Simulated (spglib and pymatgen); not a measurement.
**LiAg3(IrO3)2: one structure**

Space group C2/m (No. 12); a = 5.3496 Å, b = 9.2425 Å, c = 6.6318 Å, α = γ = 90.00°, β = 105.60°

| atom | site | symmetry | x | y | z |
|---|---|---|---|---|---|
| Li | 2d | 2/m | 0.0000 | 0.5000 | 0.5000 |
| Ag | 4g | 2 | 0.0000 | 0.3304 | 0.0000 |
| Ag | 2a | 2/m | 0.0000 | 0.0000 | 0.0000 |
| Ir | 4h | 2 | 0.5000 | 0.3332 | 0.5000 |
| O | 4i | m | 0.0912 | 0.0000 | 0.3351 |
| O | 8j | 1 | 0.1226 | 0.3232 | 0.3360 |

### Question
List the spots of the zero-order Laue zone for the beam along [210].

### Answer
one of each Friedel pair, out to 0.94 1/Å (kinematic intensities, thin crystal, no double diffraction; above 0.5 % of the strongest):

```csv
hkl,g (1/Å),d (Å),I (%)
001,0.157,6.387,3.5
002,0.313,3.194,100
003,0.470,2.129,7.9
2 -4 -1,0.574,1.741,3.3
2 -4 0,0.581,1.720,1.2
2 -4 -2,0.609,1.643,2.8
004,0.626,1.597,34
2 -4 1,0.629,1.591,1.6
2 -4 -3,0.679,1.474,3.0
2 -4 2,0.708,1.412,1.2
2 -4 -4,0.774,1.292,1.0
2 -4 3,0.810,1.234,2.0
2 -4 -5,0.887,1.127,0.8
2 -4 4,0.928,1.078,1.2
006,0.939,1.065,31
```

Coordinates from mp-1222467 of the Materials Project (computed, not measured). By spglib and pymatgen, symprec 0.01 Å.
